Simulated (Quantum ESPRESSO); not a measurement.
```xyz
10
Lattice="0.0000 4.7904 4.7904 4.7904 0.0000 4.7904 4.7904 4.7904 0.0000" Properties=species:S:1:pos:R:3 pbc="T T T"
Cs     7.1857     7.1857     7.1857
Cs     2.3952     2.3952     2.3952
Tl     4.7904     4.7904     4.7904
As     0.0000     0.0000     0.0000
F      2.0794     4.7904     4.7904
F      7.5014     4.7904     4.7904
F      4.7904     2.0794     4.7904
F      4.7904     7.5014     4.7904
F      4.7904     4.7904     2.0794
F      4.7904     4.7904     7.5014
```
The cell comes from the Materials Project (a computed structure). It is Cs2TlAsF6 in Fm-3m; whether this form has been observed was not checked. Stability against distortions was not tested.

A lattice sum over point charges, one formal value an element (Cs +1, Tl +1, As +3, F -1), with no Sternheimer factor, costs far less than a self-consistent run. Taken along the main axis of each site's self-consistent tensor, it gives:

| site | V along that axis, point charges (a.u.) |
|---|---|
| F (atoms 5, 6, 7, 8, 9, 10) | 0.084 |

### Question
How do the values of PBE PAW (JTH datasets; density from pw.x of a modified build of Quantum ESPRESSO, gradients reconstructed from it by a script) compare?

### Answer
```tsv
site	Vzz, PAW (a.u.)	PAW over point charges
F	0.871	10
```
  Cores are frozen. Against all-electron runs on small test molecules, this scheme's |Vzz| missed by −6 to +4 % (−29 % in KF) on F.
